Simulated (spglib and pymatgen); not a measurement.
Space group I4/mcm (No. 140); a = 5.341 Å, b = 5.341 Å, c = 10.286 Å, α = 90.00°, β = 90.00°, γ = 90.00°

```
atom  site  symmetry       x       y       z
----  ----  --------  ------  ------  ------
Cd      4a       422  0.0000  0.0000  0.2500
Cu      4d      m.mm  0.0000  0.5000  0.0000
F      16l       ..m  0.1814  0.3186  0.1276
```

**Question.** With the formal charges Cd +2, Cu +2, F -1, give the electrostatic site potentials and the Ewald energy per formula unit.

**Answer.** Ewald energy -65.34 eV per CdCuF4 (-6305 kJ/mol). Potentials: Cd (4a) -20.24 V, Cu (4d) -21.94 V, F (16l) 11.58 V (zero of potential: the cell average). This is the point-charge term alone, without repulsion, polarisation or covalency.

Coordinates from mp-9075 of the Materials Project (computed, not measured). By spglib and pymatgen, symprec 0.01 Å.
